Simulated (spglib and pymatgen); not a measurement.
Space group R-3m, hexagonal axes (No. 166); a = b = 7.614 Å, c = 17.892 Å, α = β = 90.00°, γ = 120.00°

| atom | site | symmetry | x | y | z |
|---|---|---|---|---|---|
| Pr | 9e | .2/m | 0.0000 | 0.5000 | 0.0000 |
| Mn | 3a | -3m | 0.0000 | 0.0000 | 0.0000 |
| Mn | 3b | -3m | 0.0000 | 0.0000 | 0.5000 |
| Sb | 9d | .2/m | 0.5000 | 0.5000 | 0.5000 |
| O | 6c | 3m | 0.0000 | 0.0000 | 0.3848 |
| O | 18h | .m | 0.1331 | 0.2662 | 0.1865 |
| O | 18h | .m | 0.2962 | 0.1481 | 0.0574 |

Question: Decompose the zone-centre vibrations into irreducible representations and say which are IR or Raman active.

Answer: Point group -3m, 22 atoms in the primitive cell, 66 modes. Γ = 5A1g + 2A2g + 7Eg + 4A1u + 11A2u + 15Eu. Acoustic: A2u + Eu. IR active: 10A2u + 14Eu. Raman active: 5A1g + 7Eg. Silent: 2A2g + 4A1u. (Labels as in phonopy's character tables, standard setting.)

Question: Can this crystal be polar, piezoelectric or chiral, and how many independent tensor components has it?

Answer: 
```
Quantity                                                                                               Value
------------------------  ----------------------------------------------------------------------------------
Point group                                                                                              -3m
Centre of inversion                                                                                      yes
Chiral (Sohncke) group                                                                                    no
Spontaneous polarisation                                                                           forbidden
Dielectric tensor                                                      2 independent; non-zero ε11, ε22, ε33
Piezoelectric tensor                                                                                all zero
Elastic tensor            6 independent; non-zero C11, C12, C13, C14, C22, C23, C24, C33, C44, C55, C56, C66
```

(Cartesian frame: a along x, b in the xy plane; Voigt indices.)

Structure: Materials Project mp-1192218, relaxed with DFT. By spglib and pymatgen, symprec 0.01 Å.
